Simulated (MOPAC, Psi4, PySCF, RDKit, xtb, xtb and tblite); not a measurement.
Two geometries of SMILES C=C[SiH2]c1ccco1 (C6H8OSi), relaxed at GFN2-xTB with one dihedral held; other torsions can differ between them too.

Structure A

```
16

C      2.2790     1.0113     0.1482
C      2.3595    -0.0971    -0.5723
Si     0.9110    -1.2398    -0.9629
C     -0.6597    -0.5140    -0.2446
C     -1.3656    -0.7533     0.9038
C     -2.4594     0.1404     0.9068
C     -2.3456     0.8632    -0.2415
O     -1.2692     0.4782    -0.9387
H      1.3449     1.3419     0.5746
H      3.1326     1.6420     0.3482
H      3.3264    -0.3773    -0.9745
H      0.7598    -1.3639    -2.4171
H      1.1299    -2.5539    -0.3456
H     -1.1260    -1.4819     1.6514
H     -3.2216     0.2332     1.6536
H     -2.9473     1.6488    -0.6555
```

Structure B

```
16

C      2.3053     1.0909    -0.0117
C      2.3679    -0.1387    -0.4994
Si     0.8908    -1.2120    -0.9671
C     -0.6746    -0.4844    -0.2385
C     -0.9821     0.0666     0.9773
C     -2.3535     0.4010     0.9416
C     -2.7900     0.0275    -0.2932
O     -1.7913    -0.5063    -1.0071
H      1.3610     1.5781     0.1717
H      3.1859     1.6678     0.2296
H      3.3473    -0.5727    -0.6642
H      0.7315    -1.2675    -2.4242
H      1.1049    -2.5654    -0.4305
H     -0.3045     0.2108     1.7945
H     -2.9330     0.8540     1.7202
H     -3.7531     0.0908    -0.7610
```

Question: Which is lower in energy at the level PBE0-D3(BJ)/def2-SVP // GFN2-xTB (Psi4 1.11), and by how much?

Answer: A is lower, by 1.78 kJ/mol (dihedral C2–Si3–C4–O8: 80° in A, 140° in B).

E(B) − E(A) in kJ/mol at the other levels, on the same two geometries: GFN2-xTB (xtb and tblite) -0.05; MMFF94 // GFN2-xTB (RDKit) 1.11; PBE0/def2-SVP // GFN2-xTB (Psi4) 2.00; PBE/def2-SVP // GFN2-xTB (Psi4) 1.81; PBE-D3(BJ)/def2-SVP // GFN2-xTB (Psi4) 1.52; UFF // GFN2-xTB (RDKit) 1.90; PM7, restricted, heats of formation // GFN2-xTB (MOPAC) 0.75; AM1, restricted, heats of formation // GFN2-xTB (MOPAC) 0.05; GFN1-xTB // GFN2-xTB (xtb) 0.98; restricted B3LYP/6-31G*, spherical d, density fitting // GFN2-xTB (PySCF) 2.26; restricted Hartree-Fock/6-31G*, spherical d, density fitting // GFN2-xTB (PySCF) 3.22; restricted Hartree-Fock/STO-3G // GFN2-xTB (PySCF) 2.38; restricted B3LYP/6-311+G**, spherical d, density fitting // GFN2-xTB (PySCF) 3.15.
